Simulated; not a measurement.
## What a tighter setting buys: basis.ecutwfc, a (001) slab of ZnO (cut from a parent of space group no. 186; 12 atoms in the cell)

Cell: a = 3.0821 Å, b = 3.0821 Å, c = 26.7731 Å, α = 90.00°, β = 90.00°, γ = 120.00°.

Computed with PBE, PAW files (plane waves).

Base settings: basis.ecutwfc = 30.9 Ry; kpoints.mp_grid.grid = 6 6 1; hamiltonian.xc = pbe; hamiltonian.pseudopotentials = {kind: paw} (the program's default PAW files); scf.occupations.method = fermi_dirac; scf.occupations.width = 0.0073 Ry.

Misses are taken against the tightest run, 61.7 Ry, which need not be fully converged itself. The energy is the free energy per atom.

The count of work is k-points × plane waves × bands × iterations; it is no time, and leaves out set-up, grids and terms that scale otherwise. 

The starting cell was generated: these elements placed on a structure prototype, without a prior relaxation; it need not be a known phase or ordering of this composition. The slab is cut from that crystal, and its faces are unrelaxed. Its lattice was rescaled in the plane by a random factor within 2.5 % of one. Spin polarisation is off, though cut faces can carry moments; the slab shows no gap. The two faces of this cut differ, and no dipole correction was used. In the base run, forces exceed 1 eV/Å. Without a gap this mesh is coarse (it stands for a supercell whose shortest in-plane vector is 18 Å).

```tsv
basis.ecutwfc	energy less reference (meV/atom)	largest difference in the force on any atom (eV/Å)	count of work / reference
12.5 Ry	16467.77	2.007	0.088
15.4 Ry	4590.99	1.239	0.16
18.4 Ry	1161.39	0.242	0.19
21.7 Ry	236.95	0.067	0.21
24.6 Ry	59.95	0.020	0.26
27.9 Ry	14.81	0.009	0.28
30.9 Ry	5.57	0.004	0.33
35.6 Ry	2.05	0.002	0.42
40.1 Ry	1.18	0.001	0.49
46.3 Ry	0.53	0.001	0.65
54 Ry	0.26	0.000	0.81
61.7 Ry	0.00	0.000	1.0
```

Coarsest setting among those run that, with all tighter ones, holds the energy within 10 meV/atom of the reference: 30.9 Ry, off by 5.6 meV/atom; it needs 0.33 of the reference's count of work.

Coarsest setting among those run that, with all tighter ones, holds the energy within 1 meV/atom of the reference: 46.3 Ry, off by 0.53 meV/atom; its saving against the reference is no more than about a factor of 2 in the count of work.

The step from 15.4 Ry to 40.1 Ry: it takes the miss in the energy from 4600 to 1.2 meV/atom, for 3.1 times the count of work.

Keys are those of the program.
